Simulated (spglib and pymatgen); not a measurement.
**SrPd₅: one structure**

```yaml
crystal:
  lattice:
    - [5.42731, 0.00000, 0.00000]
    - [-2.71365, 4.70019, 0.00000]
    - [0.00000, 0.00000, 4.38327]
  atoms:
    - { symbol: Sr, position: [0.00000, 0.00000, 0.00000] }
    - { symbol: Pd, position: [0.66667, 0.33333, 0.00000] }
    - { symbol: Pd, position: [0.33333, 0.66667, 0.00000] }
    - { symbol: Pd, position: [0.50000, 0.00000, 0.50000] }
    - { symbol: Pd, position: [0.50000, 0.50000, 0.50000] }
    - { symbol: Pd, position: [0.00000, 0.50000, 0.50000] }
```

Task: Compute the reciprocal basis b1, b2, b3 (a_i·b_j = 2π δ_ij).

Result: rows in 1/Å:
```
1.1577  0.6684  0.0000
0.0000  1.3368  0.0000
0.0000  0.0000  1.4334
```

Zone volume 2.218 Å⁻³.

Task: Reduce the Γ-centred 12×12×8 Monkhorst–Pack mesh by symmetry and time reversal: how many points are left?

Result: 95 of 1152.

Structure: Materials Project mp-1260, relaxed with DFT. (spglib and pymatgen; tolerance 0.01 Å.)
